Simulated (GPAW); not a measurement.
# Screening of a field by 2H-VOS monolayer

Wanted: the out-of-plane polarisability of 2H-VOS monolayer.

Method: GPAW, PAW setups; layer in a repeated cell with vacuum, relaxation of atoms and in-plane cell, in the first sound run; inputs show where later runs differ, in GPAW 26.7.0.

Report form: the programs' logs are mostly left out.

### 1. The structure

The cell holds 3 atoms: 1 S, 1 V and 1 O. Cell: a = 2.993 Å, b = 2.993 Å, c = 16.849 Å, α = 90.0°, β = 90.0°, γ = 120.0°. Vacuum lies along c.

### 2. Relaxation

The atoms are relaxed first, since the surface dipole, and with it the work function, follows the positions of the outer layers.

Contents of run.py:

```python
import json
import numpy as np
from ase import Atoms
from ase.filters import FrechetCellFilter
from ase.optimize import BFGS
from gpaw import GPAW, PW

slab = Atoms(
    ['S', 'V', 'O'],
    positions=[
        [-0.00000, 1.72784, 7.00000],
        [0.00000, 0.00000, 8.73273],
        [-0.00000, 1.72784, 9.84889]],
    cell=[[2.99271, 0.0, 0.0], [-1.49636, 2.59177, 0.0], [0.0, 0.0, 16.8489]],
    pbc=[True, True, True],
    magmoms=[0.0, 1.0, 0.0])

slab.calc = GPAW(mode=PW(600), xc='PBE', kpts={'size': (12, 12, 1), 'gamma': True},
                 occupations={'name': 'fermi-dirac', 'width': 0.05}, nbands='160%',
                 convergence={'density': 1e-05}, maxiter=200,
                 symmetry={'tolerance': 1e-3}, txt='slab.txt')
result = {}
# The in-plane cell is free; stress needs a cell that repeats along all three vectors
path = []
opt = BFGS(FrechetCellFilter(slab, mask=[1, 1, 0, 0, 0, 1]), maxstep=0.2)
opt.attach(lambda: path.append((slab.get_potential_energy(), slab.positions.tolist(), slab.get_forces().tolist())))
result['relaxed'] = bool(opt.run(fmax=0.02, steps=45))
result['path'] = path
result['cell'] = slab.cell.tolist()
print('in-plane lattice', slab.cell.cellpar().round(4)[[0, 1, 5]])
energy = slab.get_potential_energy()
fermi = slab.calc.get_fermi_level()
v = slab.calc.get_electrostatic_potential().mean((0, 1)) - fermi
n = slab.calc.get_pseudo_density().mean((0, 1))
L = slab.cell[2, 2]
z = np.arange(len(v)) * L / len(v)
low, high = slab.positions[:, 2].min(), slab.positions[:, 2].max()
below, above = np.interp([low - 4.8, high + 4.8], z, v)
slopes = [np.interp(x, z, np.gradient(v, z)) for x in (low - 4.8, high + 4.8)]
eps = np.array([[slab.calc.get_eigenvalues(k, s) for k in range(len(slab.calc.get_ibz_k_points()))]
                for s in range(slab.calc.get_number_of_spins())]) - fermi
top, bottom = eps[eps < 0].max(), eps[eps > 0].min()
dipole = slab.get_dipole_moment()[2]
print(f'energy {energy:.4f} eV, Fermi level {fermi:.4f} eV, dipole {dipole:.5f} e A')
print(f'potential 4.8 A off the faces, from the Fermi level: lower {below:.4f} eV, upper {above:.4f} eV')
print(f'slope of the potential there: lower {slopes[0]:.5f}, upper {slopes[1]:.5f} eV/A')
print(f'nearest levels on the mesh: {top:.4f} and {bottom:.4f} eV')
print('magnetic moment', round(slab.get_magnetic_moment(), 3))
result.update(energy=energy, fermi=fermi, dipole=dipole, below=below, above=above, slopes=slopes, edges=[top, bottom],
              z=z.tolist(), v=v.tolist(), n=n.tolist(), positions=slab.positions.tolist(),
              forces=slab.get_forces(apply_constraint=False).tolist(), moments=slab.get_magnetic_moments().tolist())
json.dump(result, open('result.json', 'w'))
```

Command:

```console
$ OMP_NUM_THREADS=1 OPENBLAS_NUM_THREADS=1 python run.py
```

It took 2.8 min on 1 thread of AMD EPYC 9B45 (Zen 5), shared host; peak memory 0.36 GiB.

Numbers from this step:

| Quantity | Value |
| --- | --- |
| dipole along the normal | -0.05242 e·Å |
| levels nearest the Fermi level on the mesh | -0.1038, 0.004700 eV from the Fermi level |
| site moments | -0.03662, 0.5995, 0.03786 μB |
| sum of the site moments | 0.6007 μB |

Table of electrostatic potential energy of an electron (without an applied field's), less the Fermi level, planar mean by z:

```csv
z (Å),"electrostatic potential energy of an electron (without an applied field's), less the Fermi level, planar mean (eV)"
0.0,5.92
0.5,5.89
1.0,5.85
1.5,5.81
2.0,5.77
2.5,5.74
3.0,5.70
3.5,5.66
4.0,5.62
4.5,5.57
5.0,5.48
5.5,5.15
6.0,3.68
6.5,-2.99
7.0,-21.1
7.5,-11.4
8.0,-5.20
8.5,-15.1
9.0,-15.0
9.5,-10.9
10.0,-4.16
10.5,4.75
11.0,6.11
11.5,6.28
12.0,6.28
12.5,6.25
13.0,6.21
13.5,6.18
14.0,6.14
14.5,6.10
15.0,6.06
15.5,6.03
16.0,5.99
16.5,5.95
```

Table of pseudo valence density, planar mean by z:

```csv
z (Å),"pseudo valence density, planar mean (e/Å³)"
4.0,1.7e-4
4.5,8.5e-4
5.0,0.00422
5.5,0.0212
6.0,0.101
6.5,0.351
7.0,0.439
7.5,0.546
8.0,0.460
8.5,1.42
9.0,1.50
9.5,0.927
10.0,0.717
10.5,0.138
11.0,0.0201
11.5,0.00309
12.0,5.0e-4
12.5,8.5e-5
```

Site moment by atom:

```csv
atom,site moment (μB)
S1,-0.037
V2,0.599
O3,0.038
```

The relaxation lowered the energy of the cell by 0.293 eV (energies extrapolated to zero smearing; the optimiser's log prints free energies). The largest force left on a free atom is 0.0025 eV/Å.

### 3. Plane waves, PBE

The work function is the vacuum plateau of the electrostatic potential less the Fermi level; a dipole layer lets the two faces have plateaus of their own.

This step: GPAW, PAW setups; slab in vacuum (GPAW 26.7.0).

The cell differs from the one that the last finished run ended in (c 16.849 → 16.619 Å).

run.py: that of step 2 with these lines changed.

```diff
@@ -3,4 +3,2 @@
 from ase import Atoms
-from ase.filters import FrechetCellFilter
-from ase.optimize import BFGS
 from gpaw import GPAW, PW
@@ -10,22 +8,15 @@
     positions=[
-        [-0.00000, 1.72784, 7.00000],
-        [0.00000, 0.00000, 8.73273],
-        [-0.00000, 1.72784, 9.84889]],
-    cell=[[2.99271, 0.0, 0.0], [-1.49636, 2.59177, 0.0], [0.0, 0.0, 16.8489]],
-    pbc=[True, True, True],
+        [-0.00000, 1.69882, 7.00000],
+        [0.00000, 0.00000, 8.63223],
+        [-0.00000, 1.69882, 9.61940]],
+    cell=[[2.94244, -0.0, 0.0], [-1.47123, 2.54824, 0.0], [0.0, 0.0, 16.6194]],
+    pbc=[True, True, False],
     magmoms=[0.0, 1.0, 0.0])
 
-slab.calc = GPAW(mode=PW(600), xc='PBE', kpts={'size': (12, 12, 1), 'gamma': True},
+slab.calc = GPAW(mode=PW(500), xc='PBE', kpts={'size': (12, 12, 1), 'gamma': True},
                  occupations={'name': 'fermi-dirac', 'width': 0.05}, nbands='160%',
                  convergence={'density': 1e-05}, maxiter=200,
+                 poissonsolver={'dipolelayer': 'xy'},
                  symmetry={'tolerance': 1e-3}, txt='slab.txt')
 result = {}
-# The in-plane cell is free; stress needs a cell that repeats along all three vectors
-path = []
-opt = BFGS(FrechetCellFilter(slab, mask=[1, 1, 0, 0, 0, 1]), maxstep=0.2)
-opt.attach(lambda: path.append((slab.get_potential_energy(), slab.positions.tolist(), slab.get_forces().tolist())))
-result['relaxed'] = bool(opt.run(fmax=0.02, steps=45))
-result['path'] = path
-result['cell'] = slab.cell.tolist()
-print('in-plane lattice', slab.cell.cellpar().round(4)[[0, 1, 5]])
 energy = slab.get_potential_energy()
```

Run time: 20 s. Hardware: 1 thread; peak memory 0.24 GiB.

This step gave:

- dipole along the normal: -0.03887 e·Å
- levels nearest the Fermi level on the mesh: -0.1007, 0.005729 eV from the Fermi level
- upper work function: 6.413 eV
- lower work function: 5.468 eV
- site moments: -0.03636, 0.5978, 0.03810 μB
- sum of the site moments: 0.5996 μB

Table of electrostatic potential energy of an electron (without an applied field's), less the Fermi level, planar mean by z:

```csv
z (Å),"electrostatic potential energy of an electron (without an applied field's), less the Fermi level, planar mean (eV)"
0.0,5.94
0.5,5.47
1.0,5.47
1.5,5.47
2.0,5.47
2.5,5.47
3.0,5.47
3.5,5.47
4.0,5.46
4.5,5.45
5.0,5.36
5.5,4.95
6.0,2.92
6.5,-6.18
7.0,-22.7
7.5,-8.14
8.0,-6.54
8.5,-17.1
9.0,-12.9
9.5,-12.2
10.0,-0.833
10.5,5.33
11.0,6.24
11.5,6.38
12.0,6.41
12.5,6.41
13.0,6.41
13.5,6.41
14.0,6.41
14.5,6.41
15.0,6.41
15.5,6.41
16.0,6.41
16.5,6.11
```

Pseudo valence density, planar mean against z:

```csv
z (Å),"pseudo valence density, planar mean (e/Å³)"
0.00,0
0.37,0
0.92,0
1.29,0
1.85,0
2.22,0
2.59,3.1e-6
3.14,1.7e-5
3.51,5.3e-5
4.06,3.0e-4
4.43,9.6e-4
4.80,0.00310
5.36,0.0184
5.72,0.0598
6.28,0.282
6.65,0.469
7.02,0.440
7.57,0.511
7.94,0.458
8.49,1.79
8.86,1.57
9.42,0.945
9.79,0.867
10.16,0.322
10.71,0.0376
11.08,0.00928
11.63,0.00121
12.00,3.2e-4
12.37,8.1e-5
12.93,1.2e-5
13.30,4.4e-6
13.85,0
14.22,0
14.59,0
15.14,0
15.51,0
16.07,0
16.43,0
```

The potential is flat to 0.001 eV/Å where it is read, so the vacuum is wide enough.

### 4. In a field

A uniform field along the normal polarises the slab; the atoms stay fixed, so this is the electronic response alone.

run.py: that of step 3 with these lines changed.

```diff
@@ -4,2 +4,3 @@
 from gpaw import GPAW, PW
+from gpaw.external import ConstantElectricField
 
@@ -19,2 +20,3 @@
                  poissonsolver={'dipolelayer': 'xy'},
+                 external=ConstantElectricField(-0.2, [0, 0, 1]),
                  symmetry={'tolerance': 1e-3}, txt='slab.txt')
```

It took 68 s on 1 thread; peak memory 0.41 GiB.

Numbers from this step:

* dipole along the normal: -0.07421 e·Å
* levels nearest the Fermi level on the mesh: -0.1053, 0.002913 eV from the Fermi level
* site moments: -0.03675, 0.6007, 0.03745 μB
* sum of the site moments: 0.6014 μB
* potential below the slab, the applied field's own ramp left out: 5.002 eV from the Fermi level
* potential above the slab, the applied field's own ramp left out: 6.789 eV from the Fermi level

The electrostatic potential energy of an electron (without an applied field's), less the Fermi level, planar mean by z:

```csv
z (Å),"electrostatic potential energy of an electron (without an applied field's), less the Fermi level, planar mean (eV)"
0,5.90
1,5.00
2,5.00
3,5.00
4,5.00
5,4.90
6,2.51
7,-22.9
8,-6.59
9,-12.8
10,-0.533
11,6.61
12,6.78
13,6.79
14,6.79
15,6.79
16,6.79
```

Force by atom:

```csv
atom,x (eV/Å),y (eV/Å),z (eV/Å),size
S1,0.0000,0.0000,-0.0063,0.0063
V2,-0.0001,0.0002,-0.0509,0.0509
O3,-0.0005,0.0001,0.0430,0.0430
```

The dipole is now -0.0742 e Å, against -0.039 in the run without a field.

### 5. Field on

run.py: that of step 4 with these lines changed.

```diff
@@ -20,3 +20,3 @@
                  poissonsolver={'dipolelayer': 'xy'},
-                 external=ConstantElectricField(-0.2, [0, 0, 1]),
+                 external=ConstantElectricField(-0.1, [0, 0, 1]),
                  symmetry={'tolerance': 1e-3}, txt='slab.txt')
```

Wall time 65 s (1 thread); peak memory 0.41 GiB.

Numbers from this step:

* dipole along the normal: -0.05678 e·Å
* levels nearest the Fermi level on the mesh: -0.1030, 0.004273 eV from the Fermi level
* site moments: -0.03655, 0.5993, 0.03777 μB
* sum of the site moments: 0.6005 μB
* potential below the slab, the applied field's own ramp left out: 5.234 eV from the Fermi level
* potential above the slab, the applied field's own ramp left out: 6.601 eV from the Fermi level

The electrostatic potential energy of an electron (without an applied field's), less the Fermi level, planar mean by z:

```csv
z (Å),"electrostatic potential energy of an electron (without an applied field's), less the Fermi level, planar mean (eV)"
0.0,5.92
0.5,5.23
1.0,5.23
1.5,5.23
2.0,5.23
2.5,5.23
3.0,5.23
3.5,5.23
4.0,5.23
4.5,5.21
5.0,5.13
5.5,4.73
6.0,2.72
6.5,-6.35
7.0,-22.8
7.5,-8.21
8.0,-6.56
8.5,-17.1
9.0,-12.8
9.5,-12.1
10.0,-0.683
10.5,5.51
11.0,6.43
11.5,6.57
12.0,6.59
12.5,6.60
13.0,6.60
13.5,6.60
14.0,6.60
14.5,6.60
15.0,6.60
15.5,6.60
16.0,6.60
16.5,6.16
```

The dipole is now -0.0568 e Å, against -0.039 in the run without a field.

### 6. In a field

run.py: that of step 5 with these lines changed.

```diff
@@ -20,3 +20,3 @@
                  poissonsolver={'dipolelayer': 'xy'},
-                 external=ConstantElectricField(-0.1, [0, 0, 1]),
+                 external=ConstantElectricField(-0.05, [0, 0, 1]),
                  symmetry={'tolerance': 1e-3}, txt='slab.txt')
```

Run time: 67 s. Hardware: 1 thread; peak memory 0.41 GiB.

### 7. Field on

run.py: that of step 6 with these lines changed.

```diff
@@ -20,3 +20,3 @@
                  poissonsolver={'dipolelayer': 'xy'},
-                 external=ConstantElectricField(-0.05, [0, 0, 1]),
+                 external=ConstantElectricField(0.05, [0, 0, 1]),
                  symmetry={'tolerance': 1e-3}, txt='slab.txt')
```

It took 64 s on 1 thread; peak memory 0.41 GiB.

Table of electrostatic potential energy of an electron (without an applied field's), less the Fermi level, planar mean by z:

```csv
z (Å),"electrostatic potential energy of an electron (without an applied field's), less the Fermi level, planar mean (eV)"
0.0,5.95
0.5,5.58
1.0,5.58
1.5,5.58
2.0,5.59
2.5,5.59
3.0,5.59
3.5,5.58
4.0,5.58
4.5,5.56
5.0,5.48
5.5,5.06
6.0,3.02
6.5,-6.10
7.0,-22.6
7.5,-8.10
8.0,-6.53
8.5,-17.1
9.0,-12.9
9.5,-12.3
10.0,-0.908
10.5,5.25
11.0,6.15
11.5,6.29
12.0,6.31
12.5,6.32
13.0,6.32
13.5,6.32
14.0,6.32
14.5,6.32
15.0,6.32
15.5,6.32
16.0,6.32
16.5,6.08
```

### 8. In a field

run.py: that of step 7 with these lines changed.

```diff
@@ -20,3 +20,3 @@
                  poissonsolver={'dipolelayer': 'xy'},
-                 external=ConstantElectricField(0.05, [0, 0, 1]),
+                 external=ConstantElectricField(0.1, [0, 0, 1]),
                  symmetry={'tolerance': 1e-3}, txt='slab.txt')
```

Run time: 65 s. Hardware: 1 thread; peak memory 0.41 GiB.

The dipole is now -0.0219 e Å, against -0.039 in the run without a field.

### 9. Field on

run.py: that of step 8 with these lines changed.

```diff
@@ -20,3 +20,3 @@
                  poissonsolver={'dipolelayer': 'xy'},
-                 external=ConstantElectricField(0.1, [0, 0, 1]),
+                 external=ConstantElectricField(0.2, [0, 0, 1]),
                  symmetry={'tolerance': 1e-3}, txt='slab.txt')
```

Wall time 67 s (1 thread); peak memory 0.41 GiB.

Electrostatic potential energy of an electron (without an applied field's), less the Fermi level, planar mean against z:

z (Å), electrostatic potential energy of an electron (without an applied field's), less the Fermi level, planar mean (eV) and a bar from the least value:
```
        0        6.0 ##############################
        1        5.9 ##############################
        2        5.9 ##############################
        3        5.9 ##############################
        4        5.9 ##############################
        5        5.8 ##############################
        6        3.3 ###########################
        7      -22.4 
        8       -6.5 #################
        9      -13.0 ##########
       10       -1.1 ######################
       11        5.9 ##############################
       12        6.0 ##############################
       13        6.0 ##############################
       14        6.0 ##############################
       15        6.0 ##############################
       16        6.0 ##############################
```

The dipole is now -0.00438 e Å, against -0.039 in the run without a field.

### 10. In a field

run.py: that of step 9 with these lines changed.

```diff
@@ -20,3 +20,3 @@
                  poissonsolver={'dipolelayer': 'xy'},
-                 external=ConstantElectricField(0.2, [0, 0, 1]),
+                 external=ConstantElectricField(0.3, [0, 0, 1]),
                  symmetry={'tolerance': 1e-3}, txt='slab.txt')
```

Run time: 67 s. Hardware: 1 thread; peak memory 0.41 GiB.

Electrostatic potential energy of an electron (without an applied field's), less the Fermi level, planar mean against z:

z (Å), electrostatic potential energy of an electron (without an applied field's), less the Fermi level, planar mean (eV) and a bar from the least value:
```
      0.0        6.0 ##############################
      0.5        6.2 ##############################
      1.0        6.2 ##############################
      1.5        6.2 ##############################
      2.0        6.2 ##############################
      2.5        6.2 ##############################
      3.0        6.2 ##############################
      3.5        6.2 ##############################
      4.0        6.2 ##############################
      4.5        6.1 ##############################
      5.0        6.1 ##############################
      5.5        5.6 #############################
      6.0        3.5 ###########################
      6.5       -5.7 ##################
      7.0      -22.3 
      7.5       -7.9 ###############
      8.0       -6.5 #################
      8.5      -17.2 #####
      9.0      -13.1 ##########
      9.5      -12.5 ##########
     10.0       -1.3 ######################
     10.5        4.8 #############################
     11.0        5.7 #############################
     11.5        5.8 ##############################
     12.0        5.8 ##############################
     12.5        5.9 ##############################
     13.0        5.9 ##############################
     13.5        5.9 ##############################
     14.0        5.9 ##############################
     14.5        5.9 ##############################
     15.0        5.9 ##############################
     15.5        5.9 ##############################
     16.0        5.9 ##############################
     16.5        6.0 ##############################
```

The dipole is now 0.0131 e Å, against -0.039 in the run without a field.

### 11. The series

The members are put on one axis.

This step: induced dipole against applied field (GPAW 26.7.0).

The dipole along the normal by field:

```csv
field (V/Å),dipole along the normal (e·Å)
-0.200,-0.0742
-0.100,-0.0568
-0.050,-0.0481
0.000,-0.0389
0.050,-0.0306
0.100,-0.0219
0.200,-0.00438
0.300,0.0131
```

### 12. Summary of results

- work function, upper and lower face: 6.413 and 5.468 eV
- dipole along the normal: -0.0389 e Å
- induced dipole per field: 0.175 e Å per V/Å
- out-of-plane polarisability per area, α/(ε0 A): 4.22 Å

**Reading.** The field induces 0.175 e Å per V/Å, a polarisable thickness α/(ε0 A) of 4.22 Å beside 2.62 Å between the outermost nuclei. A perfect conductor would give the distance between its two image planes; a dielectric of thickness t gives t(1 - 1/ε). The two faces differ by 0.95 eV, the step that the slab's dipole makes (e p/(ε0 A) gives 0.94 eV), so the dipole layer is needed. The induced dipole is linear in the field over this range. The relaxation of atoms and cell ran in a fully periodic cell without the dipole layer, so the atoms of this polar layer felt a small spurious field. One magnetic start was tried; another order may lie lower. The layer's cell and atoms come from the relaxation; spin-orbit coupling and temperature are left out.

[Logs are printed without paths, hosts, clocks, repeated set-up lines and the standing remarks that a program may print on its own settings, such as how far it seeks lower states.]

[Hosts, paths, dates, database ids (printed as entryN), source tags and the programs' standing remarks are cut or masked in the printed files.]
